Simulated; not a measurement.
Worked example: self-consistent single point of a (100) slab of BaHfO3 (cut from a parent of space group no. 221; 10 atoms in the cell) in the unnamed code.

Method: PBE (plane waves, PAW; the unnamed code).

The change in words: vacuum of 12 angstrom (first run: 14 Å). Reference geometry:
```
CELL_PARAMETERS angstrom
      4.19085     0.00000     0.00000
      0.00000     4.19085     0.00000
      0.00000     0.00000    20.28632
ATOMIC_POSITIONS crystal
  Ba 0.00000 0.00000 0.44836
  Hf 0.50000 0.50000 0.34506
  O  0.00000 0.50000 0.34506
  O  0.50000 0.50000 0.44836
  O  0.50000 0.00000 0.34506
  Ba 0.00000 0.00000 0.65494
  Hf 0.50000 0.50000 0.55165
  O  0.00000 0.50000 0.55165
  O  0.50000 0.50000 0.65494
  O  0.50000 0.00000 0.55165
```

Reference input (self-consistent single point, DFT, PBE, plane waves, default PAW files): basis.ecutwfc = 420 eV; kpoints.mp_grid.grid = 5 5 1; hamiltonian.xc = pbe; hamiltonian.pseudopotentials = {kind: paw} (the program's default PAW files); scf.occupations.method = fermi_dirac; scf.occupations.width = 0.05 eV. This run's input differs from it in these lines:

Input for the unnamed code:
```diff
@@ -5,14 +5,14 @@
     - [0.000000, 4.190850, 0.000000]
-    - [0.000000, 0.000000, 20.286319]
+    - [0.000000, 0.000000, 18.286325]
   atoms:
-    - { symbol: Ba, position_ang: [0.000000, 0.000000, 9.095513] }
-    - { symbol: Hf, position_ang: [2.095425, 2.095425, 6.999997] }
-    - { symbol: O, position_ang: [0.000000, 2.095425, 6.999997] }
-    - { symbol: O, position_ang: [2.095425, 2.095425, 9.095513] }
-    - { symbol: O, position_ang: [2.095425, 0.000000, 6.999997] }
-    - { symbol: Ba, position_ang: [0.000000, 0.000000, 13.286322] }
-    - { symbol: Hf, position_ang: [2.095425, 2.095425, 11.190907] }
-    - { symbol: O, position_ang: [0.000000, 2.095425, 11.190907] }
-    - { symbol: O, position_ang: [2.095425, 2.095425, 13.286322] }
-    - { symbol: O, position_ang: [2.095425, 0.000000, 11.190907] }
+    - { symbol: Ba, position_ang: [0.000000, 0.000000, 8.095521] }
+    - { symbol: Hf, position_ang: [2.095425, 2.095425, 5.999999] }
+    - { symbol: O, position_ang: [0.000000, 2.095425, 5.999999] }
+    - { symbol: O, position_ang: [2.095425, 2.095425, 8.095521] }
+    - { symbol: O, position_ang: [2.095425, 0.000000, 5.999999] }
+    - { symbol: Ba, position_ang: [0.000000, 0.000000, 12.286326] }
+    - { symbol: Hf, position_ang: [2.095425, 2.095425, 10.190914] }
+    - { symbol: O, position_ang: [0.000000, 2.095425, 10.190914] }
+    - { symbol: O, position_ang: [2.095425, 2.095425, 12.286326] }
+    - { symbol: O, position_ang: [2.095425, 0.000000, 10.190914] }
 basis:
```

Log, with long lists cut:

```
SCF iter   1: F=—  HF=-46762.424325 eV  |F-HF|=—  |Δ(HF+E_count)|=         —  Δρ=1.76e-3  dr2=6.89e-2  ethr=1.77e-3  ⟨swp⟩=8.8  Hψ=1821  notcnv=0  defer=1
all-band conjugate gradients solve this SCF's bands
preconditioner: auto → Resta (q_TF=auto, 2.275 Å⁻¹)
SCF iter   2: F=—  HF=-46762.415881 eV  |F-HF|=—  |Δ(HF+E_count)|=   8.44e-3  Δρ=1.07e-3  dr2=1.17e-2  ethr=6.38e-5  ⟨swp⟩=2.5  Hψ=721  notcnv=0  defer=33
   [... lines left out ...]
SCF iter   6: F=—  HF=-46762.413661 eV  |F-HF|=—  |Δ(HF+E_count)|=   2.80e-4  Δρ=4.20e-5  dr2=6.80e-6  ethr=4.78e-8  ⟨swp⟩=2.0  Hψ=709  notcnv=0  defer=34
SCF iter   7: F=—  HF=-46762.413663 eV  |F-HF|=—  |Δ(HF+E_count)|=   2.32e-6  Δρ=1.63e-5  dr2=8.05e-7  ethr=6.30e-9  ⟨swp⟩=2.0  Hψ=661  notcnv=0  defer=34
SCF iter   8: F=—  HF=-46762.413663 eV  |F-HF|=—  |Δ(HF+E_count)|=   3.05e-7  Δρ=9.88e-6  dr2=2.90e-7  ethr=7.45e-10  ⟨swp⟩=2.2  Hψ=617  notcnv=0  defer=34
SCF iter   9: F=-46762.413663 eV  HF=-46762.413663 eV  |F-HF|=5.14e-9  |Δ(HF+E_count)|=   3.30e-8  Δρ=2.26e-6  dr2=1.67e-8  ethr=9.26e-11  ⟨swp⟩=15.5  Hψ=2243  notcnv=0
SCF 1 converged in 9 iterations: F = -46762.413663 eV  dr2 = 1.67e-8
Free energy (F): -46762.413663 eV
Internal energy: -46762.413663 eV  (E = F + TS)
E sigma→0 (E₀):  -46762.413663 eV
Fermi energy:    4.635581 eV
--- Forces (eV/Å), atoms counted from 1 ---
  atom   1  Ba    -0.00000000     0.00000000    -0.71145701
  atom   2  Hf     0.00000000     0.00000000     1.97731043
  atom   3  O      0.00000000     0.00000000    -0.18283639
  atom   4  O     -0.00000000     0.00000000    -1.47299901
  atom   5  O     -0.00000000     0.00000000    -0.18283639
  atom   6  Ba    -0.00000000     0.00000000    -0.72173804
  atom   7  Hf    -0.00000000     0.00000000     1.23724572
  atom   8  O      0.00000000     0.00000000     0.03314510
  atom   9  O     -0.00000000     0.00000000    -0.00907110
  atom  10  O     -0.00000000     0.00000000     0.03314510
--- Stress (GPa, compression-positive) ---
       -2.405747       0.000000       0.000000
        0.000000      -2.405747       0.000000
        0.000000       0.000000      -1.865345
  P = ⅓ Tr σ = -2.2256 GPa (-22.256 kbar)
  The stress holds the Pulay correction. Without it, at fixed plane waves, as pw.x and ABINIT print it: P = -2.4709 GPa
```

The run converged in 9 iterations. Against the reference run the free energy hardly moves (within 1 meV/atom), the largest force goes from 1.950 to 1.977 eV/Å and the gap on the mesh goes from 2.072 to 2.144 eV.

The starting cell has typed, rounded lattice constants, without a prior relaxation at this level. The slab is cut from that crystal, and its faces are unrelaxed. Its lattice was rescaled by up to half a per cent. Spin-orbit coupling is off. Spin polarisation is off, though cut faces can carry moments; a gap of a slab can lie between surface states. The two faces of this cut differ, and no dipole correction was used. Forces in this geometry exceed 1 eV/Å.
